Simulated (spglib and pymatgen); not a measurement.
Space group P2₁/c (No. 14); a = 6.467 Å, b = 6.939 Å, c = 8.148 Å, α = 90.00°, β = 126.49°, γ = 90.00°

| atom | site | symmetry | x | y | z |
|---|---|---|---|---|---|
| Bi | 4e | 1 | 0.1967 | 0.1442 | 0.2846 |
| P | 4e | 1 | 0.6853 | 0.1618 | 0.2985 |
| O | 4e | 1 | 0.1816 | 0.5057 | 0.2396 |
| O | 4e | 1 | 0.1400 | 0.8414 | 0.1224 |
| O | 4e | 1 | 0.3541 | 0.6014 | 0.0374 |
| O | 4e | 1 | 0.4073 | 0.2044 | 0.1153 |

Q: Expand the sites to the full conventional cell.

A: 24 atoms, in fractional coordinates:

| atom | x | y | z |
|---|---|---|---|
| Bi | 0.1967 | 0.1442 | 0.2846 |
| Bi | 0.1967 | 0.3558 | 0.7846 |
| Bi | 0.8033 | 0.6442 | 0.2154 |
| Bi | 0.8033 | 0.8558 | 0.7154 |
| P | 0.3147 | 0.6618 | 0.2015 |
| P | 0.3147 | 0.8382 | 0.7015 |
| P | 0.6853 | 0.1618 | 0.2985 |
| P | 0.6853 | 0.3382 | 0.7985 |
| O | 0.1816 | 0.5057 | 0.2396 |
| O | 0.1816 | 0.9943 | 0.7396 |
| O | 0.8184 | 0.0057 | 0.2604 |
| O | 0.8184 | 0.4943 | 0.7604 |
| O | 0.1400 | 0.6586 | 0.6224 |
| O | 0.1400 | 0.8414 | 0.1224 |
| O | 0.8600 | 0.1586 | 0.8776 |
| O | 0.8600 | 0.3414 | 0.3776 |
| O | 0.3541 | 0.6014 | 0.0374 |
| O | 0.3541 | 0.8986 | 0.5374 |
| O | 0.6459 | 0.1014 | 0.4626 |
| O | 0.6459 | 0.3986 | 0.9626 |
| O | 0.4073 | 0.2044 | 0.1153 |
| O | 0.4073 | 0.2956 | 0.6153 |
| O | 0.5927 | 0.7044 | 0.3847 |
| O | 0.5927 | 0.7956 | 0.8847 |

Structure: Materials Project mp-1190564, relaxed with DFT. By spglib and pymatgen, symprec 0.01 Å.
